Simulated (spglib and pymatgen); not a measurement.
NdSb$_{2}$Au: one structure

```yaml
crystal:
  lattice:
    - [4.42028, 0.00000, 0.00000]
    - [0.00000, 4.42028, 0.00000]
    - [0.00000, 0.00000, 10.43438]
  atoms:
    - { symbol: Nd, position: [0.00000, 0.50000, 0.75700] }
    - { symbol: Nd, position: [0.50000, 0.00000, 0.24300] }
    - { symbol: Sb, position: [0.50000, 0.50000, 0.00000] }
    - { symbol: Sb, position: [0.00000, 0.00000, 0.00000] }
    - { symbol: Sb, position: [0.00000, 0.50000, 0.32773] }
    - { symbol: Sb, position: [0.50000, 0.00000, 0.67227] }
    - { symbol: Au, position: [0.50000, 0.50000, 0.50000] }
    - { symbol: Au, position: [0.00000, 0.00000, 0.50000] }
```

Question: Compute the reciprocal basis b1, b2, b3 (a_i·b_j = 2π δ_ij).

Answer: rows in 1/Å:
```
1.4214  0.0000  0.0000
0.0000  1.4214  0.0000
0.0000  0.0000  0.6022
```

Zone volume 1.217 Å⁻³.

Question: How many irreducible k-points remain of a Γ-centred 10×10×5 mesh, with time reversal?

Answer: 63 of 500.

The structure is the DFT-relaxed one (GGA, GGA+U or r2SCAN) of Materials Project entry mp-1079312. By spglib and pymatgen, symprec 0.01 Å.
